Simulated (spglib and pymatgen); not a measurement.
```
CELL_PARAMETERS angstrom
     -2.26289     3.64973     3.73097
      2.26289    -3.64973     3.73097
      2.26289     3.64973    -3.73097
ATOMIC_POSITIONS crystal
  Sm 0.71344 0.46344 0.25000
  Sm 0.28656 0.53656 0.75000
  Zn 0.71895 0.16513 0.55382
  Zn 0.28105 0.83487 0.44618
  Zn 0.11131 0.16513 0.94618
  Zn 0.88869 0.83487 0.05382
```

**Question.** Write the same structure as an XYZ file.

**Answer.** 
```xyz
6
Lattice="-2.2629 3.6497 3.7310 2.2629 -3.6497 3.7310 2.2629 3.6497 -3.7310" Properties=species:S:1:pos:R:3 pbc="T T T"
Sm     0.0000     1.8249     3.4582
Sm     2.2629     1.8249     0.2728
Zn     0.0000     4.0426     1.2322
Zn     2.2629    -0.3929     2.4988
Zn     2.2629     3.2569    -2.4988
Zn     0.0000     0.3929     6.2297
```

Structure: Materials Project mp-962, relaxed with DFT. Worked out with spglib and pymatgen to 0.01 Å.
